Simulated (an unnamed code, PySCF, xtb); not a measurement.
Breaking a bond: NH, triplet.

Levels: UCCSD(T) = CCSD(T) on UHF/aug-cc-pVDZ, frozen core (unnamed code); NEVPT4(SD) = unnamed code with FIC NEVPT4(SD) on CASSCF(6,5)/aug-cc-pVDZ, frozen core; UKS-LDA (SVWN5)/6-31G* = unrestricted LDA (SVWN5)/6-31G*, spherical d (PySCF); GFN1-xTB (xtb).

Energies are in kcal/mol, each relative to the lowest point of its own curve near equilibrium.

```json
[
 {"R / Å": "0.83", "UCCSD(T)": "34.4", "NEVPT4(SD)": "34.5", "UKS-LDA (SVWN5)/6-31G*": "36.2", "GFN1-xTB": "30.0"},
 {"R / Å": "0.88", "UCCSD(T)": "18.1", "NEVPT4(SD)": "18.3", "UKS-LDA (SVWN5)/6-31G*": "19.6", "GFN1-xTB": "14.8"},
 {"R / Å": "0.93", "UCCSD(T)": "8.0", "NEVPT4(SD)": "8.1", "UKS-LDA (SVWN5)/6-31G*": "9.1", "GFN1-xTB": "5.8"},
 {"R / Å": "0.99", "UCCSD(T)": "1.7", "NEVPT4(SD)": "1.8", "UKS-LDA (SVWN5)/6-31G*": "[?]", "GFN1-xTB": "0.9"},
 {"R / Å": "1.00", "UCCSD(T)": "1.2", "NEVPT4(SD)": "1.2", "UKS-LDA (SVWN5)/6-31G*": "1.6", "GFN1-xTB": "0.5"},
 {"R / Å": "1.04", "UCCSD(T)": "0.0", "NEVPT4(SD)": "0.0", "UKS-LDA (SVWN5)/6-31G*": "0.1", "GFN1-xTB": "0.0"},
 {"R / Å": "1.08", "UCCSD(T)": "0.3", "NEVPT4(SD)": "[?]", "UKS-LDA (SVWN5)/6-31G*": "0.0", "GFN1-xTB": "0.8"},
 {"R / Å": "1.09", "UCCSD(T)": "0.5", "NEVPT4(SD)": "0.5", "UKS-LDA (SVWN5)/6-31G*": "0.2", "GFN1-xTB": "1.2"},
 {"R / Å": "1.16", "UCCSD(T)": "3.8", "NEVPT4(SD)": "3.6", "UKS-LDA (SVWN5)/6-31G*": "[?]", "GFN1-xTB": "5.3"},
 {"R / Å": "1.19", "UCCSD(T)": "5.8", "NEVPT4(SD)": "5.7", "UKS-LDA (SVWN5)/6-31G*": "[?]", "GFN1-xTB": "7.7"},
 {"R / Å": "1.28", "UCCSD(T)": "13.3", "NEVPT4(SD)": "13.0", "UKS-LDA (SVWN5)/6-31G*": "11.7", "GFN1-xTB": "[?]"},
 {"R / Å": "1.40", "UCCSD(T)": "24.7", "NEVPT4(SD)": "24.2", "UKS-LDA (SVWN5)/6-31G*": "22.8", "GFN1-xTB": "30.7"},
 {"R / Å": "1.55", "UCCSD(T)": "38.7", "NEVPT4(SD)": "37.9", "UKS-LDA (SVWN5)/6-31G*": "37.2", "GFN1-xTB": "48.9"},
 {"R / Å": "1.71", "UCCSD(T)": "51.5", "NEVPT4(SD)": "50.0", "UKS-LDA (SVWN5)/6-31G*": "51.3", "GFN1-xTB": "67.0"},
 {"R / Å": "1.89", "UCCSD(T)": "62.0", "NEVPT4(SD)": "59.9", "UKS-LDA (SVWN5)/6-31G*": "64.4", "GFN1-xTB": "85.0"},
 {"R / Å": "2.09", "UCCSD(T)": "68.9", "NEVPT4(SD)": "66.6", "UKS-LDA (SVWN5)/6-31G*": "74.7", "GFN1-xTB": "[?]"},
 {"R / Å": "2.27", "UCCSD(T)": "72.0", "NEVPT4(SD)": "70.0", "UKS-LDA (SVWN5)/6-31G*": "80.7", "GFN1-xTB": "113.4"},
 {"R / Å": "2.56", "UCCSD(T)": "73.9", "NEVPT4(SD)": "72.5", "UKS-LDA (SVWN5)/6-31G*": "86.2", "GFN1-xTB": "127.2"},
 {"R / Å": "2.84", "UCCSD(T)": "74.4", "NEVPT4(SD)": "73.4", "UKS-LDA (SVWN5)/6-31G*": "88.9", "GFN1-xTB": "—"},
 {"R / Å": "3.13", "UCCSD(T)": "74.6", "NEVPT4(SD)": "73.8", "UKS-LDA (SVWN5)/6-31G*": "90.4", "GFN1-xTB": "—"},
 {"R / Å": "3.62", "UCCSD(T)": "74.8", "NEVPT4(SD)": "74.1", "UKS-LDA (SVWN5)/6-31G*": "91.4", "GFN1-xTB": "—"},
 {"R / Å": "4.14", "UCCSD(T)": "74.8", "NEVPT4(SD)": "74.1", "UKS-LDA (SVWN5)/6-31G*": "91.7", "GFN1-xTB": "—"}
]
```

Question: What belongs in the gaps?

Answer: 
- 0.99, UKS-LDA (SVWN5)/6-31G*: 2.3
- 1.08, NEVPT4(SD): 0.2
- 1.16, UKS-LDA (SVWN5)/6-31G*: 2.9
- 1.19, UKS-LDA (SVWN5)/6-31G*: 4.7
- 1.28, GFN1-xTB: 16.6
- 2.09, GFN1-xTB: 101.5

A dash means that the run gave no value there, or that the column was ended at a point which the program doubted or which failed a test of continuity chosen for this set; such a test can also cut sound points.

The unrestricted determinant behind UCCSD(T) is spin-contaminated at 1.40 to 4.14 Å (<S²> up to 3.0, against 2.00 for a pure triplet). The unrestricted determinant behind UKS-LDA (SVWN5)/6-31G* is spin-contaminated at 1.71 to 4.14 Å (<S²> up to 3.0, against 2.00 for a pure triplet).
